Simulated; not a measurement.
**Several settings converged on CoSi (R3, 8 atoms in the cell)**

```
CoSi
1.0
    4.42668     0.00000     0.00000
    0.00000     4.42668     0.00000
    0.00000     0.00000     4.42668
Co Si
4 4
Direct
  0.85600   0.64400   0.35600
  0.35600   0.85600   0.64400
  0.15052   0.15052   0.15052
  0.64400   0.35600   0.85600
  0.15700   0.34300   0.65700
  0.65700   0.15700   0.34300
  0.84300   0.84300   0.84300
  0.34300   0.65700   0.15700
```

Base method: LDA (PW92), default PAW files made with PBE (plane waves).

Base settings: basis.ecutwfc = 420 eV; kpoints.mp_grid.grid = 8 8 8; hamiltonian.xc = lda; hamiltonian.pseudopotentials = {kind: paw} (the program's default PAW files); scf.occupations.method = gaussian; scf.occupations.width = 0.1 eV.

The count of work is k-points × plane waves × bands × iterations; it is no time. 

**Shifted k-point meshes**

In this ladder: kpoints.mp_grid.shift = 0.5 0.5 0.5.

```csv
kpoints.mp_grid.grid,free energy less the last step's (meV/atom),pressure (GPa),largest difference of a force vector from the last step's (eV/Å),count of work / last
2 2 2,0.90,-12.46,0.053,0.0035
4 4 4,1.65,-11.98,0.002,0.021
6 6 6,0.04,-11.98,0.001,0.067
8 8 8,-0.02,-11.98,0.000,0.15
15 15 15,0.00,-11.98,0.000,1.0
```

Coarsest kpoints.mp_grid.grid that holds the free energy within 0.5 meV/atom of the last step, with all finer ones: 6 6 6, at 0.067 of the last step's count of work; the step before is off by 1.6 meV/atom.

Coarsest kpoints.mp_grid.grid that holds the pressure within 0.2 GPa of the last step, with all finer ones: 4 4 4, at 0.021 of the last step's count of work; the step before is off by 0.48 GPa.

Coarsest kpoints.mp_grid.grid that holds the forces within 0.02 eV/Å of the last step, with all finer ones: 4 4 4, at 0.021 of the last step's count of work; the step before is off by 0.053 eV/Å.

**The k-point mesh at a smearing width of 0.05 eV**

In this ladder: scf.occupations.width = 0.05 eV.

```tsv
kpoints.mp_grid.grid	free energy less the last step's (meV/atom)	largest difference of a force vector from the last step's (eV/Å)	count of work / last
3 3 3	-5.33	0.012	0.024
5 5 5	0.18	0.004	0.091
7 7 7	0.10	0.002	0.20
10 10 10	0.01	0.000	0.59
12 12 12	0.00	0.000	1.0
```

Coarsest kpoints.mp_grid.grid that holds the free energy within 1 meV/atom of the last step, with all finer ones: 5 5 5, at 0.091 of the last step's count of work; the step before is off by 5.3 meV/atom.

Coarsest kpoints.mp_grid.grid that holds the forces within 0.005 eV/Å of the last step, with all finer ones: 5 5 5, at 0.091 of the last step's count of work; the step before is off by 0.012 eV/Å.

On the base run: the starting cell has typed, rounded lattice constants, without a prior relaxation at this level. Its lattice was rescaled by up to half a per cent. One atom was moved a little off its site on purpose. Spin polarisation is off. In the base run, with a pressure of about -12 GPa the cell is away from its equilibrium volume at this level. The program's pressure includes its estimate of the finite-basis (Pulay) stress.

Keys are those of the program.
